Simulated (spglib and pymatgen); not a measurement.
A powder of Al₃CrO₆ is trigonal.

Simulated powder pattern, Mo Kα, λ = 0.71073 Å (kinematic, ideal powder, no thermal factors, no anomalous dispersion; the 18 strongest lines at most, above 1 %, up to 2θ = 45°):

| 2θ (°) | I/Imax (%) |
|---|---|
| 9.32 | 6.7 |
| 10.25 | 15 |
| 11.58 | 65 |
| 15.84 | 94 |
| 16.96 | 57 |
| 19.39 | 72 |
| 23.29 | 48 |
| 25.35 | 100 |
| 26.92 | 7.1 |
| 28.95 | 42 |
| 29.60 | 59 |
| 32.99 | 19 |
| 33.10 | 8.3 |
| 34.31 | 8.7 |
| 37.32 | 9.2 |
| 38.00 | 11 |
| 39.36 | 19 |
| 41.25 | 14 |

What lattice and cell parameters give these lines?

Centring R, a = b = 4.8190 Å, c = 13.1216 Å, α = β = 90.00°, γ = 120.00°. Lines: 9.32° (0003), 10.25° (1 0 -1 1), 11.58° (0 1 -1 2), 15.84° (1 0 -1 4), 16.96° (1 1 -2 0), 19.39° (1 1 -2 3)+(2 -1 -1 3), 23.29° (0 2 -2 4), 25.35° (2 -1 -1 6)+(1 1 -2 6), 26.92° (0 1 -1 8), 28.95° (3 -1 -2 4)+(2 1 -3 4), 29.60° (3 0 -3 0), 32.99° (1 0 -1 10), 33.10° (2 -1 -1 9)+(1 1 -2 9), 34.31° (2 2 -4 0), 37.32° (0 2 -2 10), 38.00° (1 3 -4 4)+(4 -3 -1 4), 39.36° (2 2 -4 6)+(4 -2 -2 6), 41.25° (2 1 -3 10)+(3 -1 -2 10). The structure behind the pattern has space group R3, hexagonal axes (No. 146); the lines alone need not fix it.

The structure is the DFT-relaxed one (GGA, GGA+U or r2SCAN) of Materials Project entry mp-1228485. Worked out with spglib and pymatgen to 0.01 Å.
